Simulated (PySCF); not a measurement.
B3LYP has the VWN-RPA correlation part, as in Gaussian. 

```xyz
12

O      2.6553     0.0776    -0.0168
C      1.4390     0.0926    -0.0072
C      0.5777     1.2608     0.0436
C     -0.7822     1.1509     0.0495
C     -1.4244    -0.1205     0.0060
C     -0.6327    -1.2293    -0.0420
N      0.7180    -1.1125    -0.0476
H      1.0823     2.2273     0.0765
H     -1.3951     2.0560     0.0885
H     -2.5095    -0.2159     0.0105
H     -1.0311    -2.2455    -0.0776
H      1.3029    -1.9415    -0.0834
```

Charge 0, multiplicity 1.

Problem. Give the Mulliken and meta-Löwdin atomic charges from B3LYP-D3(BJ)/def2-TZVP // PBE0-D4/def2-SVP (PySCF).

Solution. 
| atom | Mulliken (e) | meta-Löwdin (e) |
|---|---|---|
| O1 | -0.36 | -0.52 |
| C2 | 0.22 | 0.39 |
| C3 | -0.19 | -0.18 |
| C4 | -0.07 | -0.07 |
| C5 | -0.16 | -0.19 |
| C6 | 0.00 | 0.00 |
| N7 | -0.18 | -0.20 |
| H8 | 0.13 | 0.13 |
| H9 | 0.13 | 0.12 |
| H10 | 0.12 | 0.13 |
| H11 | 0.14 | 0.13 |
| H12 | 0.22 | 0.26 |
